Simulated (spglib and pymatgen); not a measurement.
# K5Sb4 in Cm

Space group Cm (No. 8); a = 12.5384 Å, b = 5.5320 Å, c = 11.3935 Å, α = γ = 90.00°, β = 111.70°

```csv
atom,site,symmetry,x,y,z
K,2a,m,0.3995,0.5000,0.1096
K,2a,m,0.1006,0.0000,0.8935
K,2a,m,0.2480,0.0000,0.3345
K,2a,m,0.2582,0.5000,0.6667
K,2a,m,0.0206,0.0000,0.5128
Sb,2a,m,0.0431,0.5000,0.3241
Sb,2a,m,0.4554,0.0000,0.6752
Sb,2a,m,0.1048,0.5000,0.1093
Sb,2a,m,0.3948,0.0000,0.8915
```

Q: List all atoms of the conventional cell.

A: 18 atoms, in fractional coordinates:

```json
[
 {"atom": "K", "x": "0.3995", "y": "0.5000", "z": "0.1096"},
 {"atom": "K", "x": "0.8995", "y": "0.0000", "z": "0.1096"},
 {"atom": "K", "x": "0.1006", "y": "0.0000", "z": "0.8935"},
 {"atom": "K", "x": "0.6006", "y": "0.5000", "z": "0.8935"},
 {"atom": "K", "x": "0.2480", "y": "0.0000", "z": "0.3345"},
 {"atom": "K", "x": "0.7480", "y": "0.5000", "z": "0.3345"},
 {"atom": "K", "x": "0.2582", "y": "0.5000", "z": "0.6667"},
 {"atom": "K", "x": "0.7582", "y": "0.0000", "z": "0.6667"},
 {"atom": "K", "x": "0.0206", "y": "0.0000", "z": "0.5128"},
 {"atom": "K", "x": "0.5206", "y": "0.5000", "z": "0.5128"},
 {"atom": "Sb", "x": "0.0431", "y": "0.5000", "z": "0.3241"},
 {"atom": "Sb", "x": "0.5431", "y": "0.0000", "z": "0.3241"},
 {"atom": "Sb", "x": "0.4554", "y": "0.0000", "z": "0.6752"},
 {"atom": "Sb", "x": "0.9554", "y": "0.5000", "z": "0.6752"},
 {"atom": "Sb", "x": "0.1048", "y": "0.5000", "z": "0.1093"},
 {"atom": "Sb", "x": "0.6048", "y": "0.0000", "z": "0.1093"},
 {"atom": "Sb", "x": "0.3948", "y": "0.0000", "z": "0.8915"},
 {"atom": "Sb", "x": "0.8948", "y": "0.5000", "z": "0.8915"}
]
```

Structure: Materials Project mp-1223714, relaxed with DFT. Analysis: spglib and pymatgen, 0.01 Å.
